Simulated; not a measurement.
Worked example: self-consistent single point of ZnS (P6_3mc, 4 atoms in the cell) in the unnamed code.

Computed with PBEsol, default PAW files made with PBE (plane waves; the unnamed code).

```xyz
4
Lattice="3.8058 0.0000 0.0000 -1.9029 3.2959 0.0000 0.0000 0.0000 6.2380" Properties=species:S:1:pos:R:3 pbc="T T T"
Zn     0.0000     2.1973     0.0009
Zn     1.9029     1.0986     3.1199
S      0.0000     2.1973     2.3384
S      1.9029     1.0986     5.4574
```

Reference input (self-consistent single point, DFT, HSE06, plane waves, default PAW files made with PBE): basis.ecutwfc = 420 eV; kpoints.mp_grid.grid = 6 6 3; hamiltonian.xc = hse06; hamiltonian.pseudopotentials = {kind: paw} (the program's default PAW files); scf.occupations.method = fixed. This run's input differs from it in these lines:

Input for the unnamed code:
```diff
@@ -16,3 +16,3 @@
 hamiltonian:
-  xc: hse06
+  xc: pbesol
   pseudopotentials:
```

The program printed (abridged):

```
SCF iter   1: F=—  HF=-8334.867362 eV  |F-HF|=—  |Δ(HF+E_count)|=         —  Δρ=5.29e-3  dr2=2.51e-2  ethr=1.77e-3  ⟨swp⟩=5.1  Hψ=1330  notcnv=0  defer=26
all-band conjugate gradients solve this SCF's bands
preconditioner: auto → Resta (q_TF=auto, 2.397 Å⁻¹)
SCF iter   2: F=—  HF=-8334.860857 eV  |F-HF|=—  |Δ(HF+E_count)|=   6.50e-3  Δρ=1.97e-3  dr2=5.22e-3  ethr=6.96e-5  ⟨swp⟩=2.8  Hψ=680  notcnv=0  defer=27
SCF iter   3: F=—  HF=-8334.859885 eV  |F-HF|=—  |Δ(HF+E_count)|=   9.72e-4  Δρ=1.49e-3  dr2=1.16e-3  ethr=1.45e-5  ⟨swp⟩=2.0  Hψ=569  notcnv=0  defer=27
SCF iter   4: F=—  HF=-8334.859431 eV  |F-HF|=—  |Δ(HF+E_count)|=   4.54e-4  Δρ=3.79e-4  dr2=1.14e-4  ethr=3.23e-6  ⟨swp⟩=2.0  Hψ=558  notcnv=0  defer=27
SCF iter   5: F=—  HF=-8334.859484 eV  |F-HF|=—  |Δ(HF+E_count)|=   5.33e-5  Δρ=8.04e-5  dr2=8.06e-6  ethr=3.18e-7  ⟨swp⟩=3.0  Hψ=578  notcnv=0  defer=3
SCF iter   6: F=—  HF=-8334.859464 eV  |F-HF|=—  |Δ(HF+E_count)|=   2.04e-5  Δρ=3.90e-5  dr2=1.03e-6  ethr=2.24e-8  ⟨swp⟩=2.0  Hψ=560  notcnv=0
SCF iter   7: F=-8334.859465 eV  HF=-8334.859465 eV  |F-HF|=6.14e-8  |Δ(HF+E_count)|=   8.59e-7  Δρ=6.72e-6  dr2=4.35e-8  ethr=2.78e-10  ⟨swp⟩=5.1  Hψ=1759  notcnv=0
SCF 1 converged in 7 iterations: F = -8334.859465 eV  dr2 = 4.35e-8
Free energy (F): -8334.859465 eV
Internal energy: -8334.859465 eV  (E = F + TS)
E sigma→0 (E₀):  -8334.859465 eV
Fermi energy:    5.815894 eV
--- Forces (eV/Å), atoms counted from 1 ---
  atom   1  Zn     0.00000000    -0.00000000     0.00801194
  atom   2  Zn    -0.00000000     0.00000000     0.00801194
  atom   3  S      0.00000000    -0.00000000    -0.00800279
  atom   4  S      0.00000000     0.00000000    -0.00800279
--- Stress (GPa, compression-positive) ---
       -1.294620       0.000000       0.000000
        0.000000      -1.294620       0.000000
        0.000000       0.000000      -1.284021
  P = ⅓ Tr σ = -1.2911 GPa (-12.911 kbar)
  The stress holds the Pulay correction. Without it, at fixed plane waves, as pw.x and ABINIT print it: P = -1.3523 GPa
```

The run converged in 7 iterations. Against the reference run the pressure goes from 1.67 to -1.29 GPa, the largest force moves little (0.006 to 0.008 eV/Å) and the gap on the mesh goes from 3.452 to 2.082 eV.

The starting cell comes from a database of computed structures (which also holds hypothetical and non-ambient phases and stackings), without a prior relaxation at this level. The unnamed code's pressure includes its estimate of the finite-basis (Pulay) stress.
